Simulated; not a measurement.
Convergence study of the plane-wave cutoff for RbBr (Fm-3m, 2 atoms in the cell)

```
CELL_PARAMETERS angstrom
      0.00000     3.45533     3.45533
      3.45533     0.00000     3.45533
      3.45533     3.45533     0.00000
ATOMIC_POSITIONS crystal
  Rb 0.00000 0.00000 0.00000
  Br 0.50000 0.50000 0.50000
```

Level of theory: PBE (plane waves, PAW).

Base settings: basis.ecutwfc = 30.9 Ry; kpoints.mp_grid.grid = 6 6 6; hamiltonian.xc = pbe; hamiltonian.pseudopotentials = {kind: paw} (the program's default PAW files); scf.occupations.method = fermi_dirac; scf.occupations.width = 0.0015 Ry.

The second cell is the first with its lattice scaled by 0.98.

The mesh stays at the base's, so the ladder's end is converged at best in this setting alone.

The first pressure column holds the program's estimate of the finite-basis (Pulay) stress, which hides part of the cutoff error; the other is without it.

Only quantities that move along the ladder and can be compared are tabulated.

The count of work is k-points × plane waves × bands × iterations; it is no time. 

The starting cell has typed, rounded lattice constants, without a prior relaxation at this level. Its lattice was rescaled by up to half a per cent.

| basis.ecutwfc | free energy less the last step's (meV/atom) | energy of the compressed cell less the first (meV/atom) | pressure (GPa) | pressure without the Pulay estimate (GPa) | gap on the mesh (eV) | count of work / last |
|---|---|---|---|---|---|---|
| 10.7 Ry | 2355.36 | 7.20 | 0.70 | -23.41 | 4.657 | 0.055 |
| 12.5 Ry | 1201.12 | 13.00 | 0.41 | -14.42 | 4.523 | 0.069 |
| 14 Ry | 670.30 | 4.83 | 0.50 | -9.28 | 4.421 | 0.089 |
| 15.4 Ry | 370.44 | 14.03 | 0.59 | -5.78 | 4.397 | 0.090 |
| 16.9 Ry | 187.83 | 16.16 | 0.61 | -3.22 | 4.353 | 0.11 |
| 18.4 Ry | 90.12 | 17.30 | 0.62 | -1.57 | 4.332 | 0.12 |
| 21.7 Ry | 14.14 | 16.50 | 0.61 | 0.11 | 4.308 | 0.16 |
| 24.6 Ry | 1.99 | 16.68 | 0.61 | 0.53 | 4.304 | 0.19 |
| 27.9 Ry | 0.55 | 16.69 | 0.61 | 0.61 | 4.303 | 0.24 |
| 30.9 Ry | 0.42 | 16.69 | 0.61 | 0.61 | 4.303 | 0.27 |
| 33.8 Ry | 0.24 | 16.69 | 0.61 | 0.61 | 4.303 | 0.31 |
| 37.1 Ry | 0.09 | 16.68 | 0.61 | 0.61 | 4.302 | 0.35 |
| 41.5 Ry | 0.04 | 16.68 | 0.61 | 0.61 | 4.303 | 0.43 |
| 46.3 Ry | 0.04 | 16.68 | 0.61 | 0.61 | 4.303 | 0.50 |
| 54 Ry | 0.03 | 16.68 | 0.61 | 0.61 | 4.302 | 0.62 |
| 61.7 Ry | 0.02 | 16.68 | 0.61 | 0.61 | 4.303 | 0.76 |
| 74.2 Ry | 0.00 | 16.68 | 0.61 | 0.61 | 4.302 | 1.0 |

Coarsest basis.ecutwfc that holds the free energy within 5 meV/atom of the last step, with all finer ones: 24.6 Ry, at 0.19 of the last step's count of work; the step before is off by 14 meV/atom.

Coarsest basis.ecutwfc that holds the pressure without the Pulay estimate within 0.2 GPa of the last step, with all finer ones: 24.6 Ry, at 0.19 of the last step's count of work; the step before is off by 0.50 GPa.

Coarsest basis.ecutwfc that holds the pressure within 0.1 GPa of the last step, with all finer ones: 15.4 Ry, at 0.090 of the last step's count of work; the step before is off by 0.12 GPa.

The energy difference between the two cells stays within 1 meV/atom of the last step's from 16.9 Ry on, the total only from 27.9 Ry on: much of the error is common to both cells and cancels.

At the lowest cutoff the pressure without the Pulay estimate lies 24.0 GPa under the last step's, the usual sign of Pulay stress in an incomplete plane-wave basis.

Keys are those of the program.
